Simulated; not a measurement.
Worked example: self-consistent single point of BaGe2 (Fddd, 6 atoms in the cell) in the unnamed code

Method: PBE (plane waves, PAW; the unnamed code).

This input was run:

Input for the unnamed code:
```yaml
# BaGe2
crystal:
  lattice:
    - [0.000000, 5.097921, 5.272680]
    - [2.959928, 0.000000, 5.272680]
    - [2.959928, 5.097921, 0.000000]
  atoms:
    - { symbol: Ge, position: [0.663500, 0.336500, 0.663500] }
    - { symbol: Ge, position: [0.336500, 0.663500, 0.336500] }
    - { symbol: Ge, position: [0.586500, 0.913500, 0.586500] }
    - { symbol: Ge, position: [0.913500, 0.586500, 0.913500] }
    - { symbol: Ba, position: [0.000000, 0.000000, 0.000000] }
    - { symbol: Ba, position: [0.250000, 0.250000, 0.250000] }
basis:
  ecutwfc: 420.0
kpoints:
  mp_grid:
    grid: [6, 6, 6]
hamiltonian:
  xc: pbe
  pseudopotentials:
    kind: paw
scf:
  occupations:
    method: gaussian
    width: 0.2
output:
  forces: true
  eigenvalues: true
  stress: true
```

The program printed (abridged):

```
WARN dft: RAYON_NUM_THREADS=1 ignored (pool sized by the plan → 1); use --threads N
Pseudopotentials: kind: paw
Pseudopotential: Ge, paw, valence charge 14
Pseudopotential: Ba, paw, valence charge 10
Crystal: 6 atoms, lattice volume = 159.124 Å³
Basis set: ecut = 420 eV, 3113 PW (Γ), exchange–correlation on 100×90×80 points (8 copies of the dense FFT grid, shifted against one another)
Bands: 46, of which v1, the nominal top of the filled ones, is band 38 counted from 1 (37 counted from 0)
Symmetry: 8 space group operations
Space group: Fddd (ITA 70), of the structure as read, at distance tolerance 5.4e-5 Å
k-points: 46 of 216
Initial density: superposition of atomic densities (neutral atoms: chi_scale 0, normalization atom), corrected by the library's trained network
Initial wavefunctions: pseudopotential atomic-orbital guess
Eigensolver: davidson
Functional: x = pbe(κ = 0.804, μ = 0.2195149727645171), c = pbe(β = 0.06672455060314922)
SCF iter   1: F=—  HF=-29078.252830 eV  |F-HF|=—  |Δ(HF+E_count)|=         —  Δρ=1.74e-3  dr2=5.86e-3  ethr=1.77e-3  ⟨swp⟩=10.0  Hψ=8966  notcnv=0
all-band conjugate gradients solve this SCF's bands
preconditioner: auto → Kerker (q_TF=auto, 2.412 Å⁻¹)
SCF iter   2: F=—  HF=-29078.252530 eV  |F-HF|=—  |Δ(HF+E_count)|=   3.00e-4  Δρ=1.13e-3  dr2=2.83e-3  ethr=7.71e-6  ⟨swp⟩=2.2  Hψ=3378  notcnv=0
SCF iter   3: F=—  HF=-29078.252588 eV  |F-HF|=—  |Δ(HF+E_count)|=   5.81e-5  Δρ=3.07e-4  dr2=1.01e-4  ethr=3.72e-6  ⟨swp⟩=2.0  Hψ=3696  notcnv=0
SCF iter   4: F=—  HF=-29078.252455 eV  |F-HF|=—  |Δ(HF+E_count)|=   1.33e-4  Δρ=1.34e-4  dr2=2.29e-5  ethr=1.33e-7  ⟨swp⟩=2.0  Hψ=3715  notcnv=0
SCF iter   5: F=—  HF=-29078.252514 eV  |F-HF|=—  |Δ(HF+E_count)|=   5.91e-5  Δρ=4.48e-5  dr2=3.77e-6  ethr=3.01e-8  ⟨swp⟩=2.0  Hψ=3709  notcnv=0
SCF iter   6: F=—  HF=-29078.252515 eV  |F-HF|=—  |Δ(HF+E_count)|=   6.89e-7  Δρ=8.30e-6  dr2=1.59e-7  ethr=4.96e-9  ⟨swp⟩=3.0  Hψ=4005  notcnv=0
SCF iter   7: F=-29078.252515 eV  HF=-29078.252515 eV  |F-HF|=5.53e-9  |Δ(HF+E_count)|=   2.16e-8  Δρ=2.23e-6  dr2=1.32e-8  ethr=1.32e-10  ⟨swp⟩=8.9  Hψ=9382  notcnv=0
SCF 1 converged in 7 iterations: F = -29078.252515 eV  dr2 = 1.32e-8
SCF converged after 7 iterations
Free energy (F): -29078.252515 eV
Harris-Foulkes:  -29078.252515 eV  (|F-HF|=5.53e-9)
Internal energy: -29078.117049 eV  (E = F + TS)
E sigma→0 (E₀):  -29078.184782 eV
Entropy (-TS):   -0.135466 eV (-22.578 meV/atom)
Fermi energy:    9.501174 eV
--- Per-component energies (eV) ---
  E_band       = -582.116790
  E_kinetic    = 783.527269
  E_local      = -10110.696202  (includes V_loc(G=0)·N_el)
  E_nonlocal   = 1776.227867
  E_hartree    = 4399.503625
  E_xc         = -639.329487
  E_vxc        = -530.594050  (∫ρ·V_xc dr)
  E_paw        = -18518.422883  (= ΣΔE_a)
  E_vpaw       = -1299.594232  (= ΣTr[D̂ρ^β])
  E_aug_tail   = 0.001162  (compensation charges beyond the density's cutoff)
  E_ewald      = -6768.928400
  E_smearing   = -0.135466  (= −TS)
  E_closure    = 0.000000  (closes the sum)
  Σ components = -29078.252515   (vs F -29078.252515, Δ=0.00e0)
--- Forces (eV/Å), atoms counted from 1 ---
  atom   1  Ge     0.00000000    -0.51587240     0.00000000
  atom   2  Ge     0.00000000     0.51587240    -0.00000000
  atom   3  Ge     0.00000000     0.51587240     0.00000000
  atom   4  Ge     0.00000000    -0.51587240     0.00000000
  atom   5  Ba     0.00000000     0.00000000     0.00000000
  atom   6  Ba    -0.00000000     0.00000000     0.00000000
  max |Σ_I F_I| component: 0.00e0 eV/Å
--- Stress (GPa, compression-positive) ---
        2.379717       0.000000       0.000000
        0.000000       0.502028       0.000000
        0.000000       0.000000       9.551745
  P = ⅓ Tr σ = 4.1445 GPa (41.445 kbar)
  The stress holds the Pulay correction. Without it, at fixed plane waves, as pw.x and ABINIT print it: P = 4.1299 GPa
--- Band table (eV; the first three rows and the last of 46) ---
  k-point 0: bands = ["-17.6497", "-17.5104", "-14.7840", "-14.7775", "-14.7686", "-14.7621", "-14.7610", "-14.7601", "-14.7582", "-14.7539", "-14.7461", "-14.7411", "-14.7390", "-14.7388", "-14.7368", "-14.7336", "-14.7328", "-14.7320", "-14.7290", [...]
  k-point 1: bands = ["-17.6419", "-17.5169", "-14.7842", "-14.7785", "-14.7664", "-14.7658", "-14.7617", "-14.7594", "-14.7562", "-14.7539", "-14.7473", "-14.7416", "-14.7392", "-14.7383", "-14.7361", "-14.7327", "-14.7323", "-14.7318", "-14.7293", [...]
  k-point 2: bands = ["-17.6232", "-17.5328", "-14.7834", "-14.7792", "-14.7718", "-14.7649", "-14.7615", "-14.7570", "-14.7560", "-14.7540", "-14.7471", "-14.7409", "-14.7399", "-14.7378", "-14.7351", "-14.7335", "-14.7324", "-14.7310", "-14.7288", [...]
  k-point 45: bands = ["-17.5769", "-17.5769", "-14.7808", "-14.7808", "-14.7718", "-14.7718", "-14.7550", "-14.7550", "-14.7502", "-14.7502", "-14.7466", "-14.7466", "-14.7374", "-14.7374", "-14.7358", "-14.7358", "-14.7307", "-14.7307", [...]
```

The run converged in 7 iterations.

The starting cell was generated: these elements placed on a structure prototype, without a prior relaxation; it need not be a known phase or ordering of this composition. Its lattice was rescaled by a random factor within 2.5 % of one. With a pressure of about 4 GPa the cell is away from its equilibrium volume at this level. The unnamed code's pressure includes its estimate of the finite-basis (Pulay) stress.
